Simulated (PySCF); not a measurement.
Gas-phase reaction: TeO2 + 6 HF → TeF6 + 2 H + 2 H2O

Computed with PySCF and rigid-rotor harmonic-oscillator thermochemistry at 1 bar. † marks an energy on the PBE0/def2-TZVP geometry and frequencies; other levels use their own. MP2 and CCSD(T) freeze the core. Open shells (unrestricted): H (multiplicity 2); the rest are closed-shell singlets. B3LYP is the form with VWN-RPA correlation. Te: scalar-relativistic def2 core potential, no spin-orbit coupling. MP2 isn't extrapolated to the basis-set limit; its ΔH°(298 K) is 285.4 kJ in def2-SVP and 318.6 kJ in def2-TZVPP. CCSD(T) isn't extrapolated to the basis-set limit. The harmonic model lacks anharmonicity and excited electronic states, which grow with temperature; levels with a mode under 35 cm⁻¹ are left out. Warning, large T1 diagnostic: TeO2 (CCSD(T)/def2-SVP†).

```csv
level,"ΔE electronic, kJ","ΔH°(298 K), kJ","ΔS°(298 K), J/K","ΔG°(2500 K), kJ"
B3LYP/def2-TZVP†,289,272,-370,1104
BLYP/def2-TZVP†,330,313,-370,1146
CCSD(T)/def2-SVP†,317,299,-370,1132
HF/def2-TZVP†,96,79,-370,911
M06-2X/def2-TZVP†,166,149,-370,981
MP2/def2-SVP†,303,285,-370,1118
MP2/def2-TZVPP†,336,319,-370,1151
PBE/def2-SVP,210,194,-362,1002
PBE/def2-TZVP†,263,246,-370,1078
PBE0/def2-TZVP,225,208,-370,1040
ωB97M-V/def2-TZVP†,209,192,-370,1024
```
ΔH° is lowest at HF/def2-TZVP† and highest at MP2/def2-TZVPP†. No reference value is set beside these.
